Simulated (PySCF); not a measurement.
Computed shifts of a molecule C8H8, PBE0/pcSseg-1 (PySCF), GIAO, gas phase, equivalent atoms averaged, in ppm (number of nuclei): ¹³C: 150.6 (2), 140.0 (4), 127.2 (2). ¹H: 6.94 (4), 5.75 (4). References: ¹³C against TMS (σ = 186.3 ppm); ¹H against TMS (σ = 31.56 ppm), references at their B3LYP-D3(BJ)/def2-TZVP geometries, non-relativistic. Geometry: PBE-D3(BJ)/def2-SVP. One conformer was computed; it need not be the lowest.

Q: Pick the molecule that these values belong to.
A) C=c1ccc(=C)cc1
B) C#C/C=C/CC#CC
C) C=C1C(=C)C(=C)C1=C
D) C#C/C=C1\C=CCC1

A: A, C=c1ccc(=C)cc1
